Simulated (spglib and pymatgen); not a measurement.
# Pr2WC2 in P4₂/mnm

Space group P4₂/mnm (No. 136); a = b = 5.833 Å, c = 10.533 Å, α = β = γ = 90.00°

```json
[
 {"atom": "Pr", "site": "8j", "symmetry": "..m", "x": "0.1958", "y": "0.1958", "z": "0.3432"},
 {"atom": "W", "site": "4f", "symmetry": "m.2m", "x": "0.1775", "y": "0.1775", "z": "0.0000"},
 {"atom": "C", "site": "4e", "symmetry": "2.mm", "x": "0.0000", "y": "0.0000", "z": "0.1391"},
 {"atom": "C", "site": "4c", "symmetry": "2/m..", "x": "0.0000", "y": "0.5000", "z": "0.0000"}
]
```

### Question
List all atoms of the conventional cell.

### Answer
20 atoms, in fractional coordinates:

| atom | x | y | z |
|---|---|---|---|
| Pr | 0.1958 | 0.1958 | 0.3432 |
| Pr | 0.1958 | 0.1958 | 0.6568 |
| Pr | 0.3042 | 0.6958 | 0.1568 |
| Pr | 0.3042 | 0.6958 | 0.8432 |
| Pr | 0.6958 | 0.3042 | 0.1568 |
| Pr | 0.6958 | 0.3042 | 0.8432 |
| Pr | 0.8042 | 0.8042 | 0.3432 |
| Pr | 0.8042 | 0.8042 | 0.6568 |
| W | 0.1775 | 0.1775 | 0.0000 |
| W | 0.3225 | 0.6775 | 0.5000 |
| W | 0.6775 | 0.3225 | 0.5000 |
| W | 0.8225 | 0.8225 | 0.0000 |
| C | 0.0000 | 0.0000 | 0.1391 |
| C | 0.0000 | 0.0000 | 0.8609 |
| C | 0.5000 | 0.5000 | 0.3609 |
| C | 0.5000 | 0.5000 | 0.6391 |
| C | 0.0000 | 0.5000 | 0.0000 |
| C | 0.0000 | 0.5000 | 0.5000 |
| C | 0.5000 | 0.0000 | 0.0000 |
| C | 0.5000 | 0.0000 | 0.5000 |

The structure is the DFT-relaxed one (GGA, GGA+U or r2SCAN) of Materials Project entry mp-568326. Analysis: spglib and pymatgen, 0.01 Å.
